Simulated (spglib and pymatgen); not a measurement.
# EuGa₂ structure problem

```cif
data_Eu4Ga8
_chemical_formula_sum 'Eu4 Ga8'
_space_group_name_H-M_alt 'Imma'
_space_group_IT_number 74
_space_group_name_Hall '-I 2b 2'
_cell_length_a 4.55740
_cell_length_b 7.55421
_cell_length_c 7.67277
_cell_angle_alpha 90.000
_cell_angle_beta 90.000
_cell_angle_gamma 90.000
loop_
_space_group_symop_operation_xyz
  'x, y, z'
  '-x, -y, -z'
  '-x, -y+1/2, z'
  'x, y+1/2, -z'
  'x, -y, -z'
  '-x, y, z'
  '-x, y+1/2, -z'
  'x, -y+1/2, z'
  'x+1/2, y+1/2, z+1/2'
  '-x+1/2, -y+1/2, -z+1/2'
  '-x+1/2, -y, z+1/2'
  'x+1/2, y, -z+1/2'
  'x+1/2, -y+1/2, -z+1/2'
  '-x+1/2, y+1/2, z+1/2'
  '-x+1/2, y, -z+1/2'
  'x+1/2, -y, z+1/2'
loop_
_atom_site_label
_atom_site_type_symbol
_atom_site_symmetry_multiplicity
_atom_site_Wyckoff_symbol
_atom_site_fract_x
_atom_site_fract_y
_atom_site_fract_z
_atom_site_occupancy
Eu1 Eu 4 e 0.00000 0.25000 0.45559 1
Ga1 Ga 8 h 0.00000 0.56178 0.16100 1
```

Problem. Compute the powder pattern for Co Kα radiation (λ = 1.79026 Å).

Solution. Simulated powder pattern, Co Kα, λ = 1.79026 Å (kinematic, ideal powder, no thermal factors, no anomalous dispersion; the 30 strongest lines at most, above 1 %, up to 2θ = 90°):

| 2θ (°) | d (Å) | I/Imax (%) | hkl |
|---|---|---|---|
| 26.41 | 3.918 | 14 | (101) |
| 26.99 | 3.836 | 6.2 | (002) |
| 27.42 | 3.777 | 3.1 | (020) |
| 38.20 | 2.736 | 43 | (112) |
| 38.44 | 2.719 | 100 | (121) |
| 38.85 | 2.692 | 36 | (022) |
| 43.37 | 2.423 | 10 | (013) |
| 43.94 | 2.393 | 21 | (031) |
| 46.26 | 2.279 | 33 | (200) |
| 47.32 | 2.230 | 42 | (103) |
| 56.59 | 1.889 | 4.9 | (040) |
| 59.85 | 1.794 | 5.7 | (033) |
| 61.95 | 1.739 | 19 | (222) |
| 62.66 | 1.721 | 5.3 | (114) |
| 63.12 | 1.710 | 5.1 | (024) |
| 63.49 | 1.701 | 12 | (141) |
| 63.78 | 1.694 | 4.7 | (042) |
| 65.27 | 1.660 | 6.2 | (213) |
| 65.71 | 1.650 | 13 | (231) |
| 73.06 | 1.504 | 8.0 | (015) |
| 75.99 | 1.454 | 4.3 | (240) |
| 76.43 | 1.447 | 20 | (134) |
| 76.79 | 1.441 | 3.8 | (143) |
| 78.83 | 1.410 | 5.2 | (233) |
| 80.29 | 1.388 | 5.2 | (312) |
| 80.44 | 1.386 | 12 | (321) |
| 81.75 | 1.368 | 5.0 | (224) |
| 82.35 | 1.360 | 4.8 | (242) |
| 83.57 | 1.343 | 11 | (152) |
| 86.52 | 1.306 | 7.8 | (303) |

Structure: Materials Project mp-22317, relaxed with DFT. By spglib and pymatgen, symprec 0.01 Å.
